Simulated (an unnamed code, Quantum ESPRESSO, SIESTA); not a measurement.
# Code comparison for BaLi2Mg2Si2 (P1, 7 atoms in the cell)

Self-consistent single point, at a second geometry (lattice scaled by 0.98). First geometry:

```
BaLi2(MgSi)2
1.0
    2.29035     1.32233     8.72127
   -2.29035     1.32233     8.72127
    0.00000    -2.64467     8.72127
Ba Li Mg Si
1 2 2 2
Direct
  0.99647   0.00384   0.99992
  0.56980   0.56708   0.57335
  0.43846   0.42099   0.42873
  0.86608   0.86575   0.86273
  0.12757   0.14009   0.13626
  0.75191   0.76009   0.76242
  0.24971   0.24217   0.23658
```

Shared settings, as the unnamed code writes them: kpoints.mp_grid.grid = 4 4 4; scf.occupations.method = fermi_dirac; scf.occupations.width = 0.1 eV. Potentials and cutoffs stand in the table.

```json
[
 {"code": "unnamed code", "model": "PBEsol, PAW files made with PBE", "ΔF from the first geometry (meV/atom)": "-0.8", "pressure (GPa)": "1.26", "largest force (eV/Å)": "0.238", "cutoff": "default"},
 {"code": "Quantum ESPRESSO", "model": "PBEsol, GBRV 1.5 ultrasoft (PBESOL) pseudopotentials", "ΔF from the first geometry (meV/atom)": "-0.4", "pressure (GPa)": "1.30", "largest force (eV/Å)": "0.239", "cutoff": "40 Ry"},
 {"code": "SIESTA", "model": "GGA PBEsol, numerical atomic orbitals DZP, PseudoDojo PBEsol standard norm-conserving potentials (rewritten from UPF to PSML)", "ΔF from the first geometry (meV/atom)": "17.2", "pressure (GPa)": "3.74", "largest force (eV/Å)": "0.382", "cutoff": "grid 400 Ry"}
]
```

Size of the force on each atom (eV/Å): Sizes of forces hide their directions.

```tsv
code	Ba1	Li2	Li3	Mg4	Mg5	Si6	Si7
unnamed code	0.051	0.118	0.237	0.043	0.236	0.238	0.168
Quantum ESPRESSO	0.051	0.118	0.238	0.046	0.239	0.228	0.163
SIESTA	0.073	0.169	0.302	0.140	0.370	0.382	0.262
```

The spread over the programs that give each value: ΔF from the first geometry within 18.0 meV/atom; pressure within 2.48 GPa; largest force within 0.144 eV/Å.

SIESTA uses small atom-centred bases, whose incompleteness enters pressures, forces and empty levels differently from a plane-wave cutoff. The unnamed code's pressure is given at a fixed set of plane waves, as the other plane-wave codes print theirs. In the pressure, SIESTA (by 2.46) lies more than 1 GPa from the median of the plane-wave programs. In the force vectors, SIESTA (by 0.165) lies more than 0.08 eV/Å from the median of the plane-wave programs.

The shared mesh is coarse (it stands for a supercell whose shortest vector is 18 Å), so the values are not converged in it.

The starting cell comes from a database of computed structures (which also holds hypothetical and non-ambient phases and stackings), without a prior relaxation at this level. Its atoms were displaced at random from the sites of space group no. 166. For this run, on top of that: lattice scaled by 0.98.

Keys are those of the unnamed code.
